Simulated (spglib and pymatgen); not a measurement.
Simulated powder pattern, Co Kα, λ = 1.79026 Å (kinematic, ideal powder, no thermal factors, no anomalous dispersion; the 14 strongest lines at most, above 1 %, up to 2θ = 90°):

```tsv
2θ (°)	I/Imax (%)
26.13	22
26.17	100
37.32	100
40.44	58
40.47	23
53.76	24
53.83	56
53.85	39
60.75	20
60.81	39
73.60	13
79.57	25
79.63	20
85.57	12
```

**Question.** Pick the candidate that matches the pattern.
A. Nd2AlNi2, Immm (No. 71), a = 4.2517 Å, b = 5.4590 Å, c = 8.5964 Å, α = β = γ = 90.00°
B. BaAl9Ni2, P6/mmm (No. 191), a = b = 7.9068 Å, c = 3.9599 Å, α = β = 90.00°, γ = 120.00°
C. Tb2AlNi2, Immm (No. 71), a = 4.1752 Å, b = 5.3713 Å, c = 8.2936 Å, α = β = γ = 90.00°
D. Ba(NiAs)2, I4/mmm (No. 139), a = b = 4.1040 Å, c = 11.9690 Å, α = β = γ = 90.00°

**Answer.** B, BaAl9Ni2, P6/mmm (No. 191), a = b = 7.9068 Å, c = 3.9599 Å, α = β = 90.00°, γ = 120.00°

Other candidates: Nd2AlNi2, DFT-relaxed, Materials Project mp-1069330; Tb2AlNi2, DFT-relaxed, Materials Project mp-1069297; Ba(NiAs)2, DFT-relaxed, Materials Project mp-568280.

The structure is the DFT-relaxed one (GGA, GGA+U or r2SCAN) of Materials Project entry mp-12549. Analysis: spglib and pymatgen, 0.01 Å.
